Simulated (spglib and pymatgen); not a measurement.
```cif
data_Ca2Cl8Cs4
_chemical_formula_sum 'Cs4 Ca2 Cl8'
_space_group_name_H-M_alt 'I4/mmm'
_space_group_IT_number 139
_space_group_name_Hall '-I 4 2'
_cell_length_a 5.39163
_cell_length_b 5.39163
_cell_length_c 17.31035
_cell_angle_alpha 90.000
_cell_angle_beta 90.000
_cell_angle_gamma 90.000
loop_
_atom_site_label
_atom_site_type_symbol
_atom_site_symmetry_multiplicity
_atom_site_Wyckoff_symbol
_atom_site_fract_x
_atom_site_fract_y
_atom_site_fract_z
_atom_site_occupancy
Cs1 Cs 4 e 0.00000 0.00000 0.35648 1
Ca1 Ca 2 a 0.00000 0.00000 0.00000 1
Cl1 Cl 4 e 0.00000 0.00000 0.15765 1
Cl2 Cl 4 c 0.00000 0.50000 0.00000 1
```

Question: Which lines does a powder of this crystal give with Cu Kα radiation (λ = 1.54184 Å)?

Answer: Simulated powder pattern, Cu Kα, λ = 1.54184 Å (kinematic, ideal powder, no thermal factors, no anomalous dispersion; the 30 strongest lines at most, above 1 %, up to 2θ = 90°):

```json
[
 {"2θ (°)": "17.23", "d (Å)": "5.148", "I/Imax (%)": "24", "hkl": "(101)"},
 {"2θ (°)": "20.52", "d (Å)": "4.328", "I/Imax (%)": "20", "hkl": "(004)"},
 {"2θ (°)": "22.57", "d (Å)": "3.939", "I/Imax (%)": "98", "hkl": "(103)"},
 {"2θ (°)": "23.33", "d (Å)": "3.812", "I/Imax (%)": "100", "hkl": "(110)"},
 {"2θ (°)": "25.53", "d (Å)": "3.489", "I/Imax (%)": "26", "hkl": "(112)"},
 {"2θ (°)": "30.69", "d (Å)": "2.913", "I/Imax (%)": "14", "hkl": "(105)"},
 {"2θ (°)": "31.00", "d (Å)": "2.885", "I/Imax (%)": "32", "hkl": "(006)"},
 {"2θ (°)": "31.27", "d (Å)": "2.861", "I/Imax (%)": "100", "hkl": "(114)"},
 {"2θ (°)": "33.23", "d (Å)": "2.696", "I/Imax (%)": "87", "hkl": "(200)"},
 {"2θ (°)": "39.16", "d (Å)": "2.301", "I/Imax (%)": "23", "hkl": "(116)"},
 {"2θ (°)": "39.38", "d (Å)": "2.288", "I/Imax (%)": "15", "hkl": "(204)"},
 {"2θ (°)": "40.12", "d (Å)": "2.248", "I/Imax (%)": "14", "hkl": "(107)"},
 {"2θ (°)": "40.55", "d (Å)": "2.225", "I/Imax (%)": "44", "hkl": "(213)"},
 {"2θ (°)": "46.08", "d (Å)": "1.970", "I/Imax (%)": "40", "hkl": "(206)"},
 {"2θ (°)": "47.71", "d (Å)": "1.906", "I/Imax (%)": "29", "hkl": "(220)"},
 {"2θ (°)": "53.05", "d (Å)": "1.726", "I/Imax (%)": "13", "hkl": "(217)"},
 {"2θ (°)": "53.39", "d (Å)": "1.716", "I/Imax (%)": "9.8", "hkl": "(303)"},
 {"2θ (°)": "53.76", "d (Å)": "1.705", "I/Imax (%)": "19", "hkl": "(310)"},
 {"2θ (°)": "54.37", "d (Å)": "1.687", "I/Imax (%)": "14", "hkl": "(208)"},
 {"2θ (°)": "57.99", "d (Å)": "1.590", "I/Imax (%)": "19", "hkl": "(226)"},
 {"2θ (°)": "58.15", "d (Å)": "1.586", "I/Imax (%)": "31", "hkl": "(314)"},
 {"2θ (°)": "58.56", "d (Å)": "1.576", "I/Imax (%)": "17", "hkl": "(1 1 10)"},
 {"2θ (°)": "61.37", "d (Å)": "1.511", "I/Imax (%)": "9.9", "hkl": "(1 0 11)"},
 {"2θ (°)": "63.37", "d (Å)": "1.468", "I/Imax (%)": "11", "hkl": "(316)"},
 {"2θ (°)": "64.36", "d (Å)": "1.448", "I/Imax (%)": "11", "hkl": "(323)"},
 {"2θ (°)": "69.77", "d (Å)": "1.348", "I/Imax (%)": "9.0", "hkl": "(400)"},
 {"2θ (°)": "71.60", "d (Å)": "1.318", "I/Imax (%)": "12", "hkl": "(2 1 11)"},
 {"2θ (°)": "78.79", "d (Å)": "1.215", "I/Imax (%)": "15", "hkl": "(3 1 10)"},
 {"2θ (°)": "79.50", "d (Å)": "1.206", "I/Imax (%)": "13", "hkl": "(420)"},
 {"2θ (°)": "87.74", "d (Å)": "1.112", "I/Imax (%)": "12", "hkl": "(426)"}
]
```

Structure: Materials Project mp-1025185, relaxed with DFT. By spglib and pymatgen, symprec 0.01 Å.
